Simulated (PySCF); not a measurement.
Gas-phase reaction: 2 AlOCl + 4 ClO = 2 AlCl₃ + 3 O₂

Computed with PySCF (xtb for GFN2) and rigid-rotor harmonic-oscillator thermochemistry at 1 bar. The comparison is the NASA 1993 polynomial table, which mixes measured and estimated data. After a fit of one offset per element over all species, the range-separated, M06-2X, PBE0/def2-QZVP and CCSD(T)/def2-TZVPP enthalpies, where run, lie to one side of the table for AlOCl (+112 kJ/mol): a fault of the table's entry, another state or a shared error of the levels is possible; this was not checked at source. S°(298 K) at PBE0/def2-TZVP differs from the NASA 1993 table for AlOCl (+8 J/mol/K); whether the harmonic model or the table's entry is off was not settled. † marks an energy on the PBE0/def2-TZVP geometry and frequencies; other levels use their own. Open shells (unrestricted): ClO (multiplicity 2, electronic degeneracy 4), O₂ (multiplicity 3); the rest are closed-shell singlets. GFN2 has no spin-polarisation term. Spin-orbit splitting is ignored; it lowers the true energy and changes the entropy of ClO. For this reaction the table lies outside the span of B3LYP, M06-2X, PBE0, r2SCAN, ωB97M-V, ωB97X-V in their largest bases here; which side is off was not settled. The harmonic model lacks anharmonicity and excited electronic states, which grow with temperature; levels with a mode under 35 cm⁻¹ are left out. The table's entry may be an old estimate for AlOCl, ClO, AlCl₃ (not checked at source).

```csv
level,"ΔH°(298 K), kJ",minus table,"ΔG°(1400 K), kJ"
table,-877.9,-,-654.3
GFN2-xTB,-325.3,552.6,-99.1
M06-2X/def2-TZVP†,-1200.3,-322.4,-950.0
PBE/def2-SVP,-1257.6,-379.7,-1002.6
r2SCAN/def2-TZVP†,-1172.5,-294.6,-922.2
ωB97X-V/def2-TZVP†,-1211.8,-333.9,-961.5
```
